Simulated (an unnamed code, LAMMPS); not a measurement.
# Which site? K in place of Na in glassy 63SiO2-14B2O3-11Na2O-11CaO (mol %) (111 atoms), part 2 of 3

Aim: make K in place of Na at several sites of glassy 63SiO2-14B2O3-11Na2O-11CaO (mol %) (111 atoms), relax each, and compare their energies.

unnamed code; Kohn-Sham DFT, LDA, PAW (set soft_2), plane waves.

The cell: 22 Si, 10 B, 8 Na, 4 Ca and 67 O. The quench rate of 1000 K/ps is many orders above laboratory rates. The starting topology of bonds comes from the classical model. Only the Γ point is sampled, in a cell whose shortest periodic width is 11 Å.

So far. Step 2 (Single point at the start): The r.m.s. force at the start is 1.1 eV/Å. Step 3 (Relaxation): The relaxation converged after 25 steps, 11.7 eV below its start, with a largest force component of 0.041 eV/Å.

### Step 4. Single point at the relaxed geometry

One more single point at the end of the walk gives the fuller output and checks the residual forces.

The input, input.yaml:

```yaml
crystal:
  lattice:
    - [11.33623, 0.0, 0.0]
    - [0.0, 11.33623, 0.0]
    - [0.0, 0.0, 11.33623]
  atoms:
    - { symbol: Si, position: [0.28071, 0.40071, 0.90767] }
    - { symbol: Si, position: [0.66893, 0.10953, 0.54596] }
    - { symbol: Si, position: [0.15939, 0.81988, 0.30322] }
    - { symbol: Si, position: [0.09727, 0.64611, 0.63547] }
    - { symbol: Si, position: [0.43524, 0.9039, 0.91095] }
    - { symbol: Si, position: [0.81125, 0.77539, 0.30937] }
    [... 99 atom lines left out ...]
    - { symbol: O, position: [0.55356, 0.83828, 0.55787] }
    - { symbol: O, position: [0.94283, 0.10386, 0.40064] }
    - { symbol: O, position: [0.1021, 0.74589, 0.40929] }
    - { symbol: O, position: [0.5688, 0.03365, 0.6084] }
    - { symbol: O, position: [0.29464, 0.94638, 0.91329] }
    - { symbol: O, position: [0.40408, 0.61325, 0.11274] }
kpoints:
  mp_grid: { grid: [1, 1, 1] }
hamiltonian:
  xc: lda
scf:
  occupations: { method: fixed }
output:
  forces: true
  stress: true
  populations: true
  dos:
    method: { smearing: { sigma: 0.1 } }
    de: 0.1
    projected: { site_lists: { B: [B], Ca: [Ca], Na: [Na], O: [O], Si: [Si] } }
  eigenvalues: true
  write_density: true
  write_potential: true
  volumetric_format: npy
  elf: true
```

Started as:

```bash
$ dft run input.yaml --threads 4 --pin off --max-ram 8192MiB --backend cpu --events-out ev --progress --plain --runs-dir out
```

Numbers of over 12 decimals in the logs are rounded to 6 here.

Output:

```text
[...]
Crystal: 111 atoms, lattice volume = 1456.820 Å³
Basis set: ecut = 420 eV, 28425 PW (Γ)
Bands: 427, of which v1, the nominal top of the filled ones, is band 316 counted from 1 (315 counted from 0)
Symmetry: 1 space group operations
[...]
k-points: 1
[...]
SCF iter   1: F=—  HF=-71038.290689 eV  |F-HF|=—  |Δ(HF+E_count)|=         —  Δρ=1.29e-2  dr2=2.22e0  ethr=1.77e-3  ⟨swp⟩=4.0  Hψ=1634  notcnv=0  defer=109
[...]
SCF iter  10: F=-71037.605842 eV  HF=-71037.605842 eV  |F-HF|=8.96e-9  |Δ(HF+E_count)|=   1.21e-7  Δρ=2.28e-6  dr2=7.48e-8  ethr=1.58e-11  ⟨swp⟩=25.0  Hψ=4288  notcnv=0
SCF 1 converged in 10 iterations: F = -71037.605842 eV  dr2 = 7.48e-8
[...]
SCF converged after 10 iterations
Free energy (F): -71037.605842 eV
[...]
Internal energy: -71037.605842 eV  (E = F + TS)
E sigma→0 (E₀):  -71037.605842 eV
Fermi energy:    3.203994 eV
[...]
--- Forces (eV/Å), atoms counted from 1 ---
  atom   1  Si    -0.01715148     0.01013109    -0.00507268
  atom   2  Si    -0.03246754    -0.00183393    -0.01189084
  atom   3  Si    -0.00954805     0.02091918     0.00319816
  atom   4  Si     0.00372750     0.00341130    -0.00502412
  atom   5  Si     0.01690396     0.00647221    -0.01083844
  atom   6  Si     0.01058465    -0.01007766    -0.00052811
  atom   7  Si     0.00247148     0.00842210    -0.00376679
  atom   8  Si     0.00086043    -0.00589456    -0.00117282
  atom   9  Si     0.01707023     0.00917119     0.00675072
  atom  10  Si     0.01322221     0.00796728    -0.00977545
  atom  11  Si    -0.00406838    -0.00623300    -0.00758881
  atom  12  Si     0.00809618    -0.02655129     0.01900953
  atom  13  Si    -0.00818462     0.00720261    -0.00494716
  atom  14  Si     0.01388652    -0.00902194    -0.01311768
[...]
atom 110  O     -0.01563083     0.00699569     0.00267975
  atom 111  O      0.00977223     0.00210197    -0.00247637
  max |Σ_I F_I| component: 2.38e-4 eV/Å
--- Stress (GPa, compression-positive) ---
       -3.204543      -0.142151       0.441437
       -0.142151      -0.076268       0.549152
        0.441437       0.549152      -2.113968
  P = ⅓ Tr σ = -1.7983 GPa (-17.983 kbar)
--- Band table (eV) ---
[...]
--- Löwdin populations: 111 sites ---
  site symbol       q [e]
     0     Si      2.3425
     1     Si      2.3592
     2     Si      2.3241
[...]
110      O      6.6058
  spilling = 0.011740 (of n_electrons = 632.000000)
```

Wall time 27 s (4 threads of Arm Neoverse V2, shared host); peak memory 1.7 GiB; 1.7 min of CPU time.

Read from the output:

| Quantity | Value |
| --- | --- |
| free energy | -71037.6058 eV |
| free energy per atom | -639.9784 eV/atom |
| SCF cycles | 10 |
| pressure | -1.798 GPa |
| r.m.s. force component | 0.00941 eV/Å |
| longest force | 0.04292 eV/Å |
| Fermi energy | 3.204 eV |
| gap (highest filled to lowest empty level) | 3.684 eV |
| spilling of the projection | 0.01174 |

Löwdin charges by element and coordination (they lack the spilled electrons, 0.067 e an atom on average):

```tsv
element	coordination	atoms	mean charge (e)	spread	least	most
B	all	10	0.571	0.0425	0.506	0.623
B	3	6	0.600	0.0283	0.542	0.623
B	4	4	0.528	0.0152	0.506	0.543
Ca	all	4	1.78	0.0132	1.76	1.80
Ca	5	2	1.77	0.0085	1.76	1.78
Ca	6	2	1.79	0.0085	1.78	1.80
Na	all	8	0.809	0.0142	0.788	0.824
Na	3	1	0.824	0	0.824	0.824
Na	4	5	0.808	0.0129	0.789	0.823
Na	5	2	0.804	0.0158	0.788	0.820
O	all	67	-0.728	0.132	-1.01	-0.547
O	2	30	-0.673	0.110	-0.963	-0.547
O	3	30	-0.742	0.112	-0.970	-0.574
O	4	7	-0.911	0.115	-1.01	-0.681
Si	all	22	1.68	0.0436	1.57	1.74
Si	4	21	1.68	0.0447	1.57	1.74
Si	5	1	1.68	0	1.68	1.68
```

States in the cell by windows of 1 eV, zero at the Fermi level; the larger projections on atomic orbitals stand beside the total:

```tsv
from (eV)	to (eV)	total	O p	Si p	O s
-18	-17	18.8	0.3	2.2	13.7
-17	-16	18.3	0.4	2.0	13.3
-16	-15	3.7	0.1	0.2	2.7
-15	-11	0.0	0.0	0.0	0.0
-11	-10	4.0	2.7	0.1	0.1
-10	-9	17.1	11.6	0.7	0.7
-9	-8	19.3	13.4	1.5	0.8
-8	-7	26.2	18.9	3.1	0.6
-7	-6	34.8	25.8	4.8	0.6
-6	-5	25.1	18.9	2.1	1.1
-5	-4	45.0	36.5	3.1	2.3
-4	-3	66.2	58.4	2.6	2.0
-3	-2	75.1	70.0	1.5	1.1
-2	-1	61.6	58.5	1.0	0.5
-1	0	26.6	25.3	0.4	0.2
0	1	0.9	0.9	0.0	0.0
1	3	0.0	0.0	0.0	0.0
3	4	2.0	0.0	0.0	0.4
4	5	2.6	0.2	0.1	0.2
```

With fixed occupations the program's Fermi level is the highest filled level; weight inside the gap is the broadening of levels at its edges.

Between -26 and -18 eV lie 165 more states.

The levels nearest the highest filled one (over half full), pooled over k-points and spins:

```tsv
level less the highest filled one (eV)	occupation
-0.588	2
-0.554	2
-0.410	2
-0.275	2
-0.235	2
0	2
3.68	0
4.83	0
5.04	0
5.13	0
5.29	0
5.35	0
```

ELF in the ac plane at fractional y = 0.097, with atoms of Si and B and Ca and O within 0.2 Å of it. It is the smooth field of the valence electrons, not physical close to the nuclei.

Ten even steps from '0' (0.00) to '9' (0.85), each cell a mean:
```
00000000000001354215888962001210
00000000000000233103788522200000
10000000000000011001442479960001
31000111000000000000003999982023
31002455310000000000003999981034
21014788620000000000000367630023
00025899621232000221001233210001
00013787424775103675213799973000
00112232258997115898525976996200
03677642258997115898525988996100
14899973136874003566311577751000
13799984002210000122124431100232
42478863000001221001269985104898
84123210000026887400389678438878
96100000000158999830499789349858
73100000000038999830168764016889
20000000112224787410001126874234
00000012467763122343100278787300
00023443798897137998610498589620
01468863598895279769820268998410
01589984268872169779610024542000
00489984114420026887322100001221
00157752000000001233677531013553
00012210000000222126988973014652
```
Columns run along a (11.3 Å), rows up along c (11.3 Å). Atoms in or near the plane, at fractional coordinates: Si at (0.67, 0.55), B at (0.83, 0.35), Ca at (0.79, 0.83), O at (0.78, 0.63), O at (0.56, 0.16), O at (0.73, 0.41), O at (0.82, 0.23), O at (0.94, 0.40).

Electrostatic potential energy in the ac plane at fractional y = 0.097, with atoms of Si and B and Ca and O within 0.2 Å of it. With pseudopotentials it is smooth inside the atoms' cores, unlike the true potential.

Ten even steps from '0' (-41 eV) to '9' (10 eV), each cell a mean:
```
99999999999999999999622799999999
99999999999999999999988887889999
99999999999999999999998632368999
99999999999999999999997300047999
99999999999999999999987400048999
99999988999999999999998754578999
99999756899999999999999988899999
99998744689999999999999965799999
99998643588789999988878610289999
99998776788889999876312421499999
99964688999999999984000278999999
99865799999999999986100489999999
88888999999999999998654469999878
77789999999999989999972016777212
78889999999999535999983113113101
99999999999998435899998762003557
99999999999986435899999986237899
99999998887773002799999984127999
99999987641254113568999972016999
99999887631267664004899986458999
99996578887799995103899998889999
99997689999999999766789999999999
99999999999999999975578999999999
99999999999999999987523799999999
```
Columns run along a (11.3 Å; values clipped at the 3rd and 97th percentile), rows up along c (11.3 Å). Atoms in or near the plane, at fractional coordinates: Si at (0.67, 0.55), B at (0.83, 0.35), Ca at (0.79, 0.83), O at (0.78, 0.63), O at (0.56, 0.16), O at (0.73, 0.41), O at (0.82, 0.23), O at (0.94, 0.40).

The highest filled and lowest empty levels differ by 3.68 eV (at Γ alone); a local or semilocal functional tends to put such gaps too low. In a disordered cell it changes from sample to sample, and tail or defect levels can set it. Mean Löwdin charges: B +0.57, Ca +1.78, Na +0.81, O -0.73, Si +1.68 e (they miss 1.2 % of the electrons, so they add up to more than the cell's charge).

### Step 5. K on a site of Na, site Na34

The site has 3 bonded neighbours (O3) at 2.29 Å on average, by cutoffs that count no bonds between two metal atoms or like ions. The change is made in the relaxed cell and the atoms are relaxed again, with spin allowed.

The input, input.yaml:

```yaml
crystal:
  lattice:
    - [11.33623, 0.0, 0.0]
    - [0.0, 11.33623, 0.0]
    - [0.0, 0.0, 11.33623]
  atoms:
    [... atom lines 1 to 30 left out ...]
    - { symbol: B, position: [0.41712, 0.8236, 0.31675] }
    - { symbol: B, position: [0.83146, 0.09741, 0.35224] }
    - { symbol: Na, position: [0.5403, 0.24191, 0.90909] }
    - { symbol: K, position: [0.02727, 0.22683, 0.01299], spin: 0.6 }
    - { symbol: Na, position: [0.44467, 0.3353, 0.66421] }
    - { symbol: Na, position: [0.54002, 0.54625, 0.27158] }
    - { symbol: Na, position: [0.6867, 0.25287, 0.15102] }
    [... atom lines 38 to 111 left out ...]
magnetization:
  spin_polarized: true
kpoints:
  mp_grid: { grid: [1, 1, 1] }
hamiltonian:
  xc: lda
scf:
  occupations: { method: fermi_dirac, width: 0.025 }
  lower_state_search: "off"
output:
  forces: true
  eigenvalues: true
relax:
  f_tol: 0.05
  max_steps: 90
```

Output:

```text
[...]
Crystal: 111 atoms, lattice volume = 1456.820 Å³
Basis set: ecut = 420 eV, 28425 PW (Γ)
Bands: 429, of which v1, the nominal top of the filled ones, is band 316 counted from 1 (315 counted from 0)
Symmetry: 1 space group operations
[...]
k-points: 1
[...]
Starting moments: Σ|m| = 2.4 μB on 4 of 111 sites
[...]
SCF iter   1: F=—  HF=-71132.373202 eV  |F-HF|=—  |Δ(HF+E_count)|=         —  Δρ=5.29e-2 (↑4.96e-2 ↓5.29e-2)  dr2=2.34e2  dr2_m=8.94e-1  M=0.001 μB ∫|m|=0.388 μB  β_m=0.30  ethr=3.10e-3  ⟨swp⟩=9.0  Hψ=4373  notcnv=0  defer=178
[...]
spin=Collinear: Resta preconditioning applied to the charge; magnetization (m = ρ↑ − ρ↓) channel mixes plain (no charge-response kernel on spin).
SCF iter   2: F=—  HF=-71090.701313 eV  |F-HF|=—  |Δ(HF+E_count)|=    4.17e1  Δρ=3.01e-2 (↑2.84e-2 ↓3.01e-2)  dr2=6.21e1  dr2_m=4.73e-1  M=0.000 μB ∫|m|=0.298 μB  β_m=0.30  ethr=3.10e-3  ⟨swp⟩=4.0  Hψ=1646  notcnv=0  defer=206
[...]
SCF iter   7: F=—  HF=-71067.023157 eV  |F-HF|=—  |Δ(HF+E_count)|=   7.80e-3  Δρ=1.51e-3 (↑1.49e-3 ↓1.51e-3)  dr2=2.28e-2  dr2_m=2.34e-2  M=0.000 μB ∫|m|=0.086 μB  β_m=0.30  ethr=1.76e-5  ⟨swp⟩=3.0  Hψ=1272  notcnv=0  defer=218
[...]
spin-set hold released at iteration 7 (site moments contracting): the magnetisation degrees of freedom join the quasi-Newton model from the next iteration; the mixer history was flushed
SCF iter   8: F=—  HF=-71067.024892 eV  |F-HF|=—  |Δ(HF+E_count)|=   1.73e-3  Δρ=1.12e-3 (↑1.09e-3 ↓1.12e-3)  dr2=1.25e-2  dr2_m=1.32e-2  M=0.000 μB ∫|m|=0.066 μB  β_m=0.65  ethr=3.61e-6  ⟨swp⟩=2.0  Hψ=990  notcnv=0  defer=218
[...]
SCF iter  13: F=-71067.036698 eV  HF=-71067.036697 eV  |F-HF|=1.18e-6  |Δ(HF+E_count)|=   1.91e-6  Δρ=6.56e-6 (↑6.46e-6 ↓6.56e-6)  dr2=2.07e-6  dr2_m=2.54e-7  M=0.000 μB ∫|m|=0.000 μB  ethr=3.85e-9  ⟨swp⟩=3.0  Hψ=2710  notcnv=0
WARN: the starting moments were not kept: the SCF closed with an absolute magnetisation of 4.3e-4 μB, where they sum to 2.4 μB in size (4 sites). That is at most 0.1 of that sum. Measured as dr2_m measures the in/out step, that magnetisation stands 3.7e-8 eV from none, [...]
SCF 1 converged in 13 iterations: F = -71067.036698 eV  dr2 = 2.07e-6
[...]
relax step   1: F+E_penalty+E_count = -71067.03669844 eV  Δ(F+E_penalty+E_count) = +0.000e0 eV  max|allowed force component| = 2.308e0 eV/Å  Δτ_max = 0.0000 Å  (13 SCF iters, dr2 threshold 6.25e-5 eV, accepted)
[... from here on, the SCF cycles and remarks between the steps are left out ...]
relax step   2: F+E_penalty+E_count = -71067.48179921 eV  Δ(F+E_penalty+E_count) = -4.451e-1 eV  max|allowed force component| = 9.830e-1 eV/Å  Δτ_max = 0.1949 Å  (5 SCF iters, dr2 threshold 1.00e-4 eV, accepted)
relax step   3: F+E_penalty+E_count = -71067.63618140 eV  Δ(F+E_penalty+E_count) = -1.544e-1 eV  max|allowed force component| = 2.584e-1 eV/Å  Δτ_max = 0.1949 Å  (6 SCF iters, dr2 threshold 6.04e-5 eV, accepted)
relax step   4: F+E_penalty+E_count = -71067.66977266 eV  Δ(F+E_penalty+E_count) = -3.359e-2 eV  max|allowed force component| = 2.917e-1 eV/Å  Δτ_max = 0.1685 Å  (7 SCF iters, dr2 threshold 4.61e-6 eV, accepted)
relax step   5: F+E_penalty+E_count = -71067.67648361 eV  Δ(F+E_penalty+E_count) = -6.711e-3 eV  max|allowed force component| = 1.728e-1 eV/Å  Δτ_max = 0.0408 Å  (6 SCF iters, dr2 threshold 5.88e-6 eV, accepted)
relax step   6: F+E_penalty+E_count = -71067.60006252 eV  Δ(F+E_penalty+E_count) = +7.642e-2 eV  max|allowed force component| = 9.785e-1 eV/Å  Δτ_max = 0.2000 Å  (7 SCF iters, dr2 threshold 1.05e-5 eV, rejected (line search))
relax step   7: F+E_penalty+E_count = -71067.68328867 eV  Δ(F+E_penalty+E_count) = -6.805e-3 eV  max|allowed force component| = 6.785e-2 eV/Å  Δτ_max = 0.0486 Å  (10 SCF iters, accepted)
relax step   8: F+E_penalty+E_count = -71067.68422507 eV  Δ(F+E_penalty+E_count) = -9.364e-4 eV  max|allowed force component| = 6.104e-2 eV/Å  Δτ_max = 0.0141 Å  (7 SCF iters, accepted)
relax step   9: F+E_penalty+E_count = -71067.68607017 eV  Δ(F+E_penalty+E_count) = -1.845e-3 eV  max|allowed force component| = 3.190e-2 eV/Å  Δτ_max = 0.0467 Å  (8 SCF iters, accepted)
SCF converged after 8 iterations
Magnetization: 0.0000 μB (316.0000 up, 316.0000 down)
Absolute magnetization: 0.0000 μB (∫|ρ↑−ρ↓|, with the PAW one-centre terms)
[...]
Per-site moments (μB) at R_I (Å): [(1.7563486649900689e-10, 0.643144), (-4.3394956090123524e-10, 0.656205), (7.540772371622176e-11, 0.659352), (-2.857759399200325e-10, 0.655981), (-3.1333736276649083e-10, [...]
Free energy (F): -71067.686070 eV
[...]
Internal energy: -71067.686070 eV  (E = F + TS)
E sigma→0 (E₀):  -71067.686070 eV
Fermi energy:    5.115942 eV
[...]
--- Forces (eV/Å), atoms counted from 1 ---
  atom   1  Si     0.00209781     0.01004700     0.00810421
  atom   2  Si     0.01368937    -0.00603946     0.00709036
  atom   3  Si    -0.00320223    -0.00379651     0.01274111
  atom   4  Si     0.00649637     0.00765999    -0.01006981
  atom   5  Si     0.00265868    -0.00086866     0.01179172
  atom   6  Si    -0.00035793     0.00169077     0.00215907
  atom   7  Si     0.02712248     0.00109875     0.00068658
  atom   8  Si    -0.00017698    -0.00857518    -0.00577621
  atom   9  Si     0.03189474    -0.00160256     0.00296047
  atom  10  Si     0.02269540    -0.00733468    -0.01194904
  atom  11  Si     0.00700578     0.01048377     0.00268461
  atom  12  Si     0.00211641    -0.01397831     0.00159331
  atom  13  Si     0.02149540     0.03157903    -0.03063807
  atom  14  Si     0.00436820    -0.00541899    -0.00815510
[...]
atom 110  O      0.00141639    -0.00497470    -0.00822028
  atom 111  O      0.00373685    -0.00258360    -0.00344054
  max |Σ_I F_I| component: 7.64e-5 eV/Å
--- Band table (eV) ---
[...]
--- Relaxed structure (9 steps of the walk, 8 accepted, 0 SCFs on fresh bases) ---
  F+E_penalty+E_count = -71067.68607017 eV   max|allowed force component| = 3.190e-2 eV/Å
  atoms:
    - { symbol: Si, position: [0.278748, 0.399778, 0.907355] }
    - { symbol: Si, position: [0.669744, 0.108536, 0.544184] }
    - { symbol: Si, position: [0.160720, 0.819785, 0.302486] }
    - { symbol: Si, position: [0.097316, 0.646312, 0.635448] }
[...]
- { symbol: O, position: [0.404604, 0.611937, 0.111038] }
```

Wall time 5.9 min (4 threads); peak memory 3.1 GiB; 23 min of CPU time.

The program notes that starting moments were not kept.

The relaxation converged after 9 steps, 0.649 eV below its start, with a largest force component of 0.032 eV/Å.

A closer look about the K atom, after relaxation: 15 atoms, nearest first, numbered in the order of the input, with positions taken from that point.

```tsv
atom	x	y	z	distance (Å)	bonds
K34	0.00	0.00	0.00	0.00	4
O69	1.84	-1.19	1.01	2.42	3
O58	1.82	0.84	-1.79	2.69	3
O47	-0.24	-0.56	-2.68	2.75	4
O98	-0.79	-2.95	0.06	3.06	3
Si13	1.24	-0.05	-3.04	3.28	4
O63	-1.89	-1.65	2.11	3.28	3
B27	2.86	-1.09	1.82	3.56	3
Ca42	-2.34	-1.69	-2.38	3.74	5
Na37	-3.53	-0.04	1.27	3.75	4
O49	3.31	1.84	0.14	3.79	2
Si8	-1.96	-3.04	1.23	3.82	4
O64	-3.55	-1.43	-0.58	3.87	4
Si1	3.25	1.64	-1.51	3.94	4
Ca41	2.22	-3.28	0.48	3.99	6
```

The column of bonds counts only the pairs O-Si within 2.12 Å, O-B within 1.83 Å, O-Na within 2.73 Å, O-Ca within 2.83 Å, O-K within 3.15 Å; other neighbours, such as metal atoms beside each other in a compound, aren't counted, and periodic images can show an atom twice.

The largest move is 0.60 Å, by K34.

### Step 6. K on a site of Na, site Na39

The site has 5 bonded neighbours (O5) at 2.51 Å on average. 

Input and log are left out; they have the form of those shown for this kind of step.

The job ended after 5.8 min (4 threads of Arm Neoverse V2, shared host; peak memory 2.9 GiB).

The relaxation converged after 10 steps, 0.288 eV below its start, with a largest force component of 0.040 eV/Å.

The surroundings of the K atom, after relaxation, nearest first, numbered as they follow in the input and with coordinates relative to it.

```tsv
atom	x	y	z	distance (Å)	bonds
K39	0.00	0.00	0.00	0.00	7
O50	0.98	1.92	-1.43	2.58	4
O66	-2.47	0.87	-0.16	2.62	3
O78	-0.02	-0.86	2.49	2.64	4
O89	1.52	-2.17	-0.46	2.69	3
O75	2.75	-0.10	0.31	2.77	4
O99	2.02	2.19	0.77	3.07	4
O51	-1.55	1.56	2.22	3.13	3
Si11	-2.74	0.80	1.51	3.24	4
O100	-2.60	-0.81	1.86	3.30	3
Na40	2.62	0.23	-2.07	3.34	5
Ca43	0.63	-2.93	1.50	3.35	6
B28	1.99	2.63	-0.61	3.36	4
Si21	2.91	-1.71	0.11	3.38	4
```

The column of bonds counts only the pairs O-Si within 2.08 Å, O-B within 1.83 Å, O-Na within 2.73 Å, O-Ca within 2.83 Å, O-K within 3.15 Å; other neighbours, such as metal atoms beside each other in a compound, aren't counted, and periodic images can show an atom twice.

The largest move is 0.26 Å, by K39.

### Step 7. K on a site of Na, site Na36

The site has 4 bonded neighbours (O4) at 2.37 Å on average. 

Input and log are left out; they have the form of those shown for this kind of step.

Run time: 6.2 min. Hardware: 4 threads of Arm Neoverse V2, shared host; peak memory 3.1 GiB; 24 min of CPU time.

The relaxation converged after 9 steps, 0.523 eV below its start, with a largest force component of 0.029 eV/Å.

The surroundings of the K atom, after relaxation, nearest first, numbered as they follow in the input and with coordinates relative to it.

```tsv
atom	x	y	z	distance (Å)	bonds
K36	0.00	0.00	0.00	0.00	5
O87	1.10	-1.08	-1.93	2.48	3
O81	-2.45	-0.84	-0.30	2.60	3
O60	-0.97	2.35	0.82	2.67	3
O66	0.73	1.16	2.38	2.75	4
O111	-1.79	0.96	-2.15	2.96	3
Si22	0.33	2.63	1.78	3.20	4
O80	2.45	1.82	-1.16	3.26	2
O86	-1.63	-2.32	1.65	3.28	3
Si18	-2.92	-0.11	-1.71	3.39	4
Si19	1.24	-0.14	-3.17	3.41	4
O90	0.29	1.18	-3.22	3.44	2
```

The column of bonds counts only the pairs O-Si within 2.12 Å, O-B within 1.83 Å, O-Na within 2.73 Å, O-Ca within 2.83 Å, O-K within 3.15 Å; other neighbours, such as metal atoms beside each other in a compound, aren't counted, and periodic images can show an atom twice.

The largest move is 0.45 Å, by K36.

### Step 8. K on a site of Na, site Na35

The site has 4 bonded neighbours (O4) at 2.39 Å on average. 

Input and log are left out; they have the form of those shown for this kind of step.

It took 7.7 min on 4 threads of Arm Neoverse V2, shared host; peak memory 2.9 GiB.

The relaxation converged after 11 steps, 0.606 eV below its start, with a largest force component of 0.040 eV/Å.

(Part 2 of 3 ends here.)

[Logs are printed without paths, hosts, clocks, repeated set-up lines and the standing remarks that a program may print on its own settings, such as how far it seeks lower states.]

[Hosts, paths, dates, database ids (printed as entryN), source tags and the programs' standing remarks are cut or masked in the printed files.]
